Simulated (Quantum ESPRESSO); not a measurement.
# S on fcc sites of Ti(0001): a series in the coverage, part 2 of 9

Wanted: a table for S on fcc sites of Ti(0001) against the coverage, and what can be fitted to it.

Quantum ESPRESSO 7.5; plane-wave DFT, PBE, GBRV ultrasoft pseudopotentials.

So far. Step 2 (Relaxing cell and ions of the reference):  The last row is no step: it is a fresh SCF in the final cell with a new plane-wave basis, +0 meV from the row before. The relaxed cell has a = 2.939, c = 4.645 Å (conventional setting).

**3. SCF with pw.x of the reference**

A bulk run at that cell gives the reference energy and levels.

ref.bulk.in reads:

```
&control
  prefix = 'ref.bulk'
  outdir = './out'
  pseudo_dir = './pseudo'
  calculation = 'scf'
  tprnfor = .true.
/
&system
  ibrav = 0
  nat = 2
  ntyp = 1
  ecutwfc = 40
  ecutrho = 200
  occupations = 'smearing'
  smearing = 'mv'
  degauss = 0.02
/
&electrons
  conv_thr = 1e-09
  mixing_beta = 0.4
  electron_maxstep = 120
/
ATOMIC_SPECIES
  Ti  47.8670  ti_pbe_v1.4.uspp.F.UPF
CELL_PARAMETERS angstrom
  2.93930890900000 0.00000000000000 0.00000000000000
  -1.46965445500000 2.54551618500000 0.00000000000000
  0.00000000000000 0.00000000000000 4.64487942800000
ATOMIC_POSITIONS crystal
  Ti  0.333333333300 0.666666666700 0.250000000000
  Ti  0.666666666700 0.333333333300 0.750000000000
K_POINTS automatic
  16 16 9 0 0 0
```

On the command line:

```sh
> OMP_NUM_THREADS=1 mpirun -n 16 pw.x -nk 16 -in ref.bulk.in > ref.bulk.out
```

What it wrote:

```text
[banner, memory and clock lines left out]
Program PWSCF v.7.5 starts
[citation notice left out]

[...]
Message from routine setup:
[...]
bravais-lattice index     =            0
     lattice parameter (alat)  =       5.5545  a.u.
     unit-cell volume          =     234.5266 (a.u.)^3
     number of atoms/cell      =            2
     number of atomic types    =            1
     number of electrons       =        24.00
     number of Kohn-Sham states=           16
     kinetic-energy cutoff     =      40.0000  Ry
     charge density cutoff     =     200.0000  Ry
     scf convergence threshold =      1.0E-09
     mixing beta               =       0.4000
     number of iterations used =            8  plain     mixing
     Exchange-correlation=  SLA  PW   PBX  PBC
                           (   1   4   3   4   0   0   0)

[...]
PseudoPot. # 1 for Ti read from file:
     ./pseudo/ti_pbe_v1.4.uspp.F.UPF
     Pseudo is Ultrasoft + core correction, Zval = 12.0
     Generated by new atomic code, or converted to UPF format
     Using radial grid of  851 points,  6 beta functions with:
                l(1) =   0
                l(2) =   0
                l(3) =   1
                l(4) =   1
                l(5) =   2
                l(6) =   2
     Q(r) pseudized with  6 coefficients,  rinner =    1.000   1.000   1.000
                                                       1.000   1.000

     atomic species   valence    mass     pseudopotential
     Ti               12.00    47.86700     Ti( 1.00)

     24 Sym. Ops., with inversion, found (12 have fractional translation)

[...]
number of k points=   150  Marzari-Vanderbilt smearing, width (Ry)=  0.0200

     Number of k-points >= 100: set verbosity='high' to print them.

     Dense  grid:    11235 G-vectors     FFT dimensions: (  25,  25,  40)

     Smooth grid:     8051 G-vectors     FFT dimensions: (  24,  24,  36)

     Check: negative core charge=   -0.000009

     Initial potential from superposition of free atoms

     starting charge      21.9999, renormalised to      24.0000

     negative rho (up, down):  4.003E-03 0.000E+00
     Starting wfcs are   20 randomized atomic wfcs

     per-process dynamical memory:    14.6 Mb

     Self-consistent Calculation

     iteration #  1     ecut=    40.00 Ry     beta= 0.40
     Davidson diagonalization with overlap
     ethr =  1.00E-02,  avg # of iterations =  3.8

     negative rho (up, down):  4.701E-03 0.000E+00

     total energy              =    -238.31616216 Ry
     estimated scf accuracy    <       1.24595894 Ry

     iteration #  2     ecut=    40.00 Ry     beta= 0.40
[...]
negative rho (up, down):  3.743E-03 0.000E+00

[...]
total energy              =    -238.46570018 Ry
     estimated scf accuracy    <       0.05006274 Ry

     iteration #  3     ecut=    40.00 Ry     beta= 0.40
[...]
negative rho (up, down):  3.010E-03 0.000E+00

[...]
total energy              =    -238.49849400 Ry
     estimated scf accuracy    <       0.02297321 Ry

     iteration #  4     ecut=    40.00 Ry     beta= 0.40
[...]
negative rho (up, down):  1.252E-03 0.000E+00

[...]
total energy              =    -238.50057980 Ry
     estimated scf accuracy    <       0.00212223 Ry

     iteration #  5     ecut=    40.00 Ry     beta= 0.40
[...]
negative rho (up, down):  1.296E-03 0.000E+00

[...]
total energy              =    -238.50145427 Ry
     estimated scf accuracy    <       0.00017946 Ry

     iteration #  6     ecut=    40.00 Ry     beta= 0.40
[...]
negative rho (up, down):  1.280E-03 0.000E+00

[...]
total energy              =    -238.50143394 Ry
     estimated scf accuracy    <       0.00007639 Ry

[...]
iteration #  9     ecut=    40.00 Ry     beta= 0.40
[...]
negative rho (up, down):  1.290E-03 0.000E+00

[...]
total energy              =    -238.50144480 Ry
     estimated scf accuracy    <       0.00000161 Ry

     iteration # 10     ecut=    40.00 Ry     beta= 0.40
[...]
negative rho (up, down):  1.292E-03 0.000E+00

[...]
total energy              =    -238.50144529 Ry
     estimated scf accuracy    <       0.00000006 Ry

     iteration # 11     ecut=    40.00 Ry     beta= 0.40
[...]
negative rho (up, down):  1.292E-03 0.000E+00

[...]
total energy              =    -238.50144532 Ry
     estimated scf accuracy    <          2.3E-09 Ry

     iteration # 12     ecut=    40.00 Ry     beta= 0.40
[...]
negative rho (up, down):  1.292E-03 0.000E+00

[...]
End of self-consistent calculation

     Number of k-points >= 100: set verbosity='high' to print the bands.

     the Fermi energy is    13.3790 ev

!    total energy              =    -238.50144532 Ry
     estimated scf accuracy    <          1.2E-10 Ry
     smearing contrib. (-TS)   =       0.00020395 Ry
     internal energy E=F+TS    =    -238.50164927 Ry

     The total energy is F=E-TS. E is the sum of the following terms:
     one-electron contribution =     -81.01507239 Ry
     hartree contribution      =      48.50171750 Ry
     xc contribution           =     -36.07608519 Ry
     ewald contribution        =    -169.91220919 Ry

     convergence has been achieved in  12 iterations

     negative rho (up, down):  1.292E-03 0.000E+00

     Forces acting on atoms (cartesian axes, Ry/au):

     atom    1 type  1   force =     0.00000000    0.00000000    0.00000000
     atom    2 type  1   force =     0.00000000   -0.00000000    0.00000000

     Total force =     0.000000     Total SCF correction =     0.000000

[...]
```

The job ended after 4.5 s (16 MPI ranks of Arm Neoverse V1, shared host; peak memory 0.79 GiB; 71 s of CPU time).

**4. Relaxation with pw.x of the reference**

The free molecule gives the reference for adsorption energies.

System of this step: S2 molecule in a box. The cell holds 2 atoms: 2 S. Its edges and angles: a = 11.000 Å, b = 11.500 Å, c = 13.000 Å, α = 90.0°, β = 90.0°, γ = 90.0°. Vacuum lies along a, b and c.

ref.gas.in reads:

```
&control
  prefix = 'ref.gas'
  outdir = './out'
  pseudo_dir = './pseudo'
  nstep = 40
  forc_conv_thr = 0.001
  calculation = 'relax'
/
&system
  ibrav = 0
  nat = 2
  ntyp = 1
  ecutwfc = 40
  ecutrho = 200
  occupations = 'smearing'
  smearing = 'gaussian'
  degauss = 0.002
  nspin = 2
  starting_magnetization(1) = 0.5
/
&electrons
  conv_thr = 1e-07
  mixing_beta = 0.4
  electron_maxstep = 120
/
&ions
/
ATOMIC_SPECIES
  S   32.0600  s_pbe_v1.4.uspp.F.UPF
CELL_PARAMETERS angstrom
  11.00000000000000 0.00000000000000 0.00000000000000
  0.00000000000000 11.50000000000000 0.00000000000000
  0.00000000000000 0.00000000000000 13.00000000000000
ATOMIC_POSITIONS crystal
  S   0.500000000000 0.500000000000 0.426538461538
  S   0.500000000000 0.500000000000 0.573461538462
K_POINTS automatic
  1 1 1 0 0 0
```

On the command line:

```sh
> OMP_NUM_THREADS=1 mpirun -n 16 pw.x -nk 1 -in ref.gas.in > ref.gas.out
```

What it wrote:

```text
[banner, memory and clock lines left out]
Program PWSCF v.7.5 starts

          URL

     Message from routine setup:
     using ibrav=0 with symmetry is DISCOURAGED, use correct ibrav instead

     bravais-lattice index     =            0
     lattice parameter (alat)  =      20.7870  a.u.
     unit-cell volume          =   11097.6361 (a.u.)^3
     number of atoms/cell      =            2
     number of atomic types    =            1
     number of electrons       =        12.00
     number of Kohn-Sham states=           10
     kinetic-energy cutoff     =      40.0000  Ry
     charge density cutoff     =     200.0000  Ry
     scf convergence threshold =      1.0E-07
     mixing beta               =       0.4000
     number of iterations used =            8  plain     mixing
     energy convergence thresh.=      1.0E-04
     force convergence thresh. =      1.0E-03
     Exchange-correlation=  SLA  PW   PBX  PBC
                           (   1   4   3   4   0   0   0)
     nstep                     =           40

     celldm(1)=  20.786987  celldm(2)=   0.000000  celldm(3)=   0.000000
     celldm(4)=   0.000000  celldm(5)=   0.000000  celldm(6)=   0.000000

     crystal axes: (cart. coord. in units of alat)
               a(1) = (   1.000000   0.000000   0.000000 )
               a(2) = (   0.000000   1.045455   0.000000 )
               a(3) = (   0.000000   0.000000   1.181818 )

     reciprocal axes: (cart. coord. in units 2 pi/alat)
               b(1) = (  1.000000  0.000000  0.000000 )
               b(2) = (  0.000000  0.956522  0.000000 )
               b(3) = (  0.000000  0.000000  0.846154 )

     PseudoPot. # 1 for S  read from file:
     ./pseudo/s_pbe_v1.4.uspp.F.UPF
     Pseudo is Ultrasoft + core correction, Zval =  6.0
     Generated by new atomic code, or converted to UPF format
     Using radial grid of  907 points,  6 beta functions with:
                l(1) =   0
                l(2) =   0
                l(3) =   1
                l(4) =   1
                l(5) =   2
                l(6) =   2
     Q(r) pseudized with  8 coefficients,  rinner =    1.300   1.300   1.300
                                                       1.300   1.300

     atomic species   valence    mass     pseudopotential
     S                 6.00    32.06000     S ( 1.00)

     Starting magnetic structure
     atomic species   magnetization
     S               0.500

      8 Sym. Ops., with inversion, found

   Cartesian axes

     site n.     atom                  positions (alat units)
         1        S      tau(   1) = (   0.5000000   0.5227273   0.5040909  )
         2        S      tau(   2) = (   0.5000000   0.5227273   0.6777273  )

     number of k points=     1  Gaussian smearing, width (Ry)=  0.0020
                       cart. coord. in units 2pi/alat
        k(    1) = (   0.0000000   0.0000000   0.0000000), wk =   1.0000000

     Dense  grid:   530123 G-vectors     FFT dimensions: (  96, 100, 120)

     Smooth grid:   379275 G-vectors     FFT dimensions: (  90,  90, 100)

     Generating pointlists ...
     new r_m :   0.0716 (alat units)  1.4889 (a.u.) for type    1

     Initial potential from superposition of free atoms

     starting charge      11.9999, renormalised to      12.0000

     negative rho (up, down):  1.545E-04 5.151E-05
     Starting wfcs are    8 randomized atomic wfcs +    2 random wfcs

     per-process dynamical memory:    30.6 Mb

     Self-consistent Calculation

     iteration #  1     ecut=    40.00 Ry     beta= 0.40
     Davidson diagonalization with overlap
     ethr =  1.00E-02,  avg # of iterations =  7.0

     Threshold (ethr) on eigenvalues was too large:
     Diagonalizing with lowered threshold

     Davidson diagonalization with overlap
     ethr =  4.88E-04,  avg # of iterations =  2.0

     negative rho (up, down):  4.977E-05 5.071E-06

     total energy              =     -48.04857706 Ry
     estimated scf accuracy    <       0.06029068 Ry

     total magnetization       =     2.00 Bohr mag/cell
     absolute magnetization    =     2.04 Bohr mag/cell

     iteration #  2     ecut=    40.00 Ry     beta= 0.40
     Davidson diagonalization with overlap
     ethr =  5.02E-04,  avg # of iterations =  1.5

     negative rho (up, down):  2.869E-05 2.252E-05

     total energy              =     -48.10587088 Ry
     estimated scf accuracy    <       0.01831955 Ry

     total magnetization       =     2.00 Bohr mag/cell
     absolute magnetization    =     2.03 Bohr mag/cell

     iteration #  3     ecut=    40.00 Ry     beta= 0.40
     Davidson diagonalization with overlap
     ethr =  1.53E-04,  avg # of iterations =  3.5

     negative rho (up, down):  4.655E-05 4.101E-05

     total energy              =     -48.11277667 Ry
     estimated scf accuracy    <       0.00208806 Ry

     total magnetization       =     2.00 Bohr mag/cell
     absolute magnetization    =     2.04 Bohr mag/cell

     iteration #  4     ecut=    40.00 Ry     beta= 0.40
     Davidson diagonalization with overlap
     ethr =  1.74E-05,  avg # of iterations =  7.0

     negative rho (up, down):  5.953E-05 5.294E-05

     total energy              =     -48.11358210 Ry
     estimated scf accuracy    <       0.00029106 Ry

     total magnetization       =     2.00 Bohr mag/cell
     absolute magnetization    =     2.06 Bohr mag/cell

     iteration #  5     ecut=    40.00 Ry     beta= 0.40
     Davidson diagonalization with overlap
     ethr =  2.43E-06,  avg # of iterations =  8.0

     negative rho (up, down):  6.900E-05 6.209E-05

     total energy              =     -48.11372963 Ry
     estimated scf accuracy    <       0.00001707 Ry

     total magnetization       =     2.00 Bohr mag/cell
     absolute magnetization    =     2.06 Bohr mag/cell

     iteration #  6     ecut=    40.00 Ry     beta= 0.40
     Davidson diagonalization with overlap
     ethr =  1.42E-07,  avg # of iterations =  4.5

     negative rho (up, down):  7.584E-05 6.664E-05

     total energy              =     -48.11375513 Ry
     estimated scf accuracy    <       0.00001622 Ry

     total magnetization       =     2.00 Bohr mag/cell
     absolute magnetization    =     2.07 Bohr mag/cell

     iteration #  7     ecut=    40.00 Ry     beta= 0.40
     Davidson diagonalization with overlap
     ethr =  1.35E-07,  avg # of iterations =  2.5

     negative rho (up, down):  8.003E-05 6.978E-05

     total energy              =     -48.11376463 Ry
     estimated scf accuracy    <       0.00000641 Ry

     total magnetization       =     2.00 Bohr mag/cell
     absolute magnetization    =     2.07 Bohr mag/cell

     iteration #  8     ecut=    40.00 Ry     beta= 0.40
     Davidson diagonalization with overlap
     ethr =  5.34E-08,  avg # of iterations =  2.0

     negative rho (up, down):  8.295E-05 7.132E-05

     total energy              =     -48.11376501 Ry
     estimated scf accuracy    <       0.00000122 Ry

     total magnetization       =     2.00 Bohr mag/cell
     absolute magnetization    =     2.07 Bohr mag/cell

     iteration #  9     ecut=    40.00 Ry     beta= 0.40
     Davidson diagonalization with overlap
     ethr =  1.01E-08,  avg # of iterations =  2.5

     negative rho (up, down):  8.737E-05 7.366E-05

     Magnetic moment per site  (integrated on atomic sphere of radius R)
     atom   1 (R=0.072)  charge=  2.5654  magn=  0.4022
     atom   2 (R=0.072)  charge=  2.5654  magn=  0.4022

     End of self-consistent calculation

 ------ SPIN UP ------------

          k = 0.0000 0.0000 0.0000 ( 47391 PWs)   bands (ev):

   -20.6709 -15.4984  -9.6768  -8.9067  -8.9066  -5.5892  -5.5891  -1.1749
    -0.4206   0.4788

 ------ SPIN DOWN ----------

          k = 0.0000 0.0000 0.0000 ( 47391 PWs)   bands (ev):

   -20.0728 -14.3533  -9.1178  -7.9707  -7.9706  -4.2729  -4.2728  -0.7278
    -0.2752   0.5521

     the Fermi energy is    -4.6176 ev

!    total energy              =     -48.11376548 Ry
     estimated scf accuracy    <       0.00000003 Ry
     smearing contrib. (-TS)   =      -0.00000000 Ry
     internal energy E=F+TS    =     -48.11376548 Ry

     The total energy is F=E-TS. E is the sum of the following terms:
     one-electron contribution =     -68.78295529 Ry
     hartree contribution      =      35.45513798 Ry
     xc contribution           =     -16.66577634 Ry
     ewald contribution        =       1.87982817 Ry

     total magnetization       =     2.00 Bohr mag/cell
     absolute magnetization    =     2.07 Bohr mag/cell

     convergence has been achieved in   9 iterations

     negative rho (up, down):  8.737E-05 7.366E-05

     Forces acting on atoms (cartesian axes, Ry/au):

     atom    1 type  1   force =     0.00000000    0.00000000    0.00210345
     atom    2 type  1   force =     0.00000000    0.00000000   -0.00210345

     Total force =     0.002975     Total SCF correction =     0.000328
     SCF correction compared to forces is large: reduce conv_thr to get better values

     BFGS Geometry Optimization
     Energy error            =      8.8E-06 Ry
     Gradient error          =      2.1E-03 Ry/Bohr

     number of scf cycles    =   1
     number of bfgs steps    =   0

     energy             new  =     -48.1137654816 Ry

     new trust radius        =       0.0021034515 bohr
     new conv_thr            =       0.0000001000 Ry

ATOMIC_POSITIONS (crystal)
S                0.5000000000        0.5000000000        0.4266240845
S                0.5000000000        0.5000000000        0.5733759155

     XML data file
     NEW-OLD atomic charge density approx. for the potential

     negative rho (up, down):  7.916E-05 7.988E-05
     Generating pointlists ...

     per-process dynamical memory:    37.0 Mb

     Self-consistent Calculation

     iteration #  1     ecut=    40.00 Ry     beta= 0.40
     Davidson diagonalization with overlap
     ethr =  1.00E-06,  avg # of iterations =  2.0

     Threshold (ethr) on eigenvalues was too large:
     Diagonalizing with lowered threshold

     Davidson diagonalization with overlap
     ethr =  5.87E-09,  avg # of iterations =  5.0

     negative rho (up, down):  8.304E-05 7.783E-05

     total energy              =     -48.11376837 Ry
     estimated scf accuracy    <       0.00000104 Ry

     total magnetization       =     2.00 Bohr mag/cell
     absolute magnetization    =     2.07 Bohr mag/cell

     iteration #  2     ecut=    40.00 Ry     beta= 0.40
     Davidson diagonalization with overlap
     ethr =  8.67E-09,  avg # of iterations =  2.0

     negative rho (up, down):  8.504E-05 7.589E-05

     total energy              =     -48.11376846 Ry
     estimated scf accuracy    <       0.00000011 Ry

     total magnetization       =     2.00 Bohr mag/cell
     absolute magnetization    =     2.07 Bohr mag/cell

     iteration #  3     ecut=    40.00 Ry     beta= 0.40
     Davidson diagonalization with overlap
     ethr =  9.56E-10,  avg # of iterations =  2.0

     negative rho (up, down):  8.735E-05 7.372E-05

     Magnetic moment per site  (integrated on atomic sphere of radius R)
     atom   1 (R=0.072)  charge=  2.5664  magn=  0.4022
     atom   2 (R=0.072)  charge=  2.5664  magn=  0.4022

     End of self-consistent calculation

 ------ SPIN UP ------------

          k = 0.0000 0.0000 0.0000 ( 47391 PWs)   bands (ev):

   -20.6854 -15.4921  -9.6791  -8.9135  -8.9135  -5.5837  -5.5837  -1.1604
    -0.4209   0.4776

 ------ SPIN DOWN ----------

          k = 0.0000 0.0000 0.0000 ( 47391 PWs)   bands (ev):

   -20.0891 -14.3464  -9.1186  -7.9789  -7.9789  -4.2669  -4.2668  -0.7144
    -0.2759   0.5508

     the Fermi energy is    -4.6222 ev

!    total energy              =     -48.11376847 Ry
     estimated scf accuracy    <       0.00000001 Ry
     smearing contrib. (-TS)   =      -0.00000000 Ry
     internal energy E=F+TS    =     -48.11376847 Ry

     The total energy is F=E-TS. E is the sum of the following terms:
     one-electron contribution =     -68.82505438 Ry
     hartree contribution      =      35.47630671 Ry
     xc contribution           =     -16.66786080 Ry
     ewald contribution        =       1.90284000 Ry

     total magnetization       =     2.00 Bohr mag/cell
     absolute magnetization    =     2.07 Bohr mag/cell

     convergence has been achieved in   3 iterations

     negative rho (up, down):  8.735E-05 7.372E-05

     Forces acting on atoms (cartesian axes, Ry/au):

     atom    1 type  1   force =     0.00000000    0.00000000   -0.00051769
     atom    2 type  1   force =     0.00000000    0.00000000    0.00051769

     Total force =     0.000732     Total SCF correction =     0.000128
     SCF correction compared to forces is large: reduce conv_thr to get better values
     Energy error            =      3.0E-06 Ry
     Gradient error          =      5.2E-04 Ry/Bohr

     bfgs converged in   2 scf cycles and   1 bfgs steps
     (criteria: energy <  1.0E-04 Ry, force <  1.0E-03 Ry/Bohr)

     End of BFGS Geometry Optimization

     Final energy             =     -48.1137684731 Ry

     File ./out/ref.gas.bfgs deleted, as requested
Begin final coordinates

ATOMIC_POSITIONS (crystal)
S                0.5000000000        0.5000000000        0.4266240845
S                0.5000000000        0.5000000000        0.5733759155
End final coordinates

     XML data file, charge density, pseudopotentials, collected wavefunctions

                                        0.00s GPU  (     133 calls)
```

Run time: 10 s. Hardware: 16 MPI ranks; peak memory 2.7 GiB; 2.7 min of CPU time.

Hardly anything moved in the relaxation; the energy changed by under 0.2 meV an atom.

Read from the output:

- free energy: -654.6212 eV
- Fermi energy: -4.622 eV
- magnetization: 2 μB
- absolute magnetization: 2.07 μB
- site moments: 0.4022, 0.4022 μB

[end of part 2 of 9]

[Logs are printed without paths, hosts, clocks, repeated set-up lines and the standing remarks that a program may print on its own settings, such as how far it seeks lower states.]

[Hosts, paths, dates, database ids (printed as entryN), source tags and the programs' standing remarks are cut or masked in the printed files.]

[Maps of the electrostatic potential energy from the unnamed code leave out the sawtooth potential of an applied field or a dipole correction, so their vacuum need not be flat; planar profiles and work functions include it.]
